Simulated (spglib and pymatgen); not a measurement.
## V2H: a form to analyse

Input:

```yaml
crystal:
  lattice:
    - [-2.92551, 2.92551, 3.33621]
    - [2.92551, -2.92551, 3.33621]
    - [2.92551, 2.92551, -3.33621]
  atoms:
    - { symbol: V, position: [0.60648, 0.85845, 0.25197] }
    - { symbol: V, position: [0.60845, 0.85648, 0.75197] }
    - { symbol: V, position: [0.60648, 0.35451, 0.74803] }
    - { symbol: V, position: [0.10451, 0.85648, 0.24803] }
    - { symbol: V, position: [0.14352, 0.89549, 0.75197] }
    - { symbol: V, position: [0.14155, 0.39352, 0.74803] }
    - { symbol: V, position: [0.14352, 0.39155, 0.24803] }
    - { symbol: V, position: [0.64549, 0.39352, 0.25197] }
    - { symbol: H, position: [0.87500, 0.62500, 0.75000] }
    - { symbol: H, position: [0.37500, 0.12500, 0.25000] }
    - { symbol: H, position: [0.87500, 0.12500, 0.25000] }
    - { symbol: H, position: [0.87500, 0.12500, 0.75000] }
```

### Question
Find the space group, the conventional cell and the occupied Wyckoff positions.

### Answer
Tetragonal, point group 4/mmm, Pearson symbol tI24; the primitive cell holds 12 atoms. Sites, in one of the equivalent choices of origin:

Space group I4₁/amd, origin choice 1 (No. 141); a = b = 5.851 Å, c = 6.672 Å, α = β = γ = 90.00°

```csv
atom,site,symmetry,x,y,z
V,16h,.m.,0.2480,0.0000,0.1435
H,8c,.2/m.,0.0000,0.2500,0.1250
```

Coordinates from mp-642659 of the Materials Project (computed, not measured). Analysis: spglib and pymatgen, 0.01 Å.
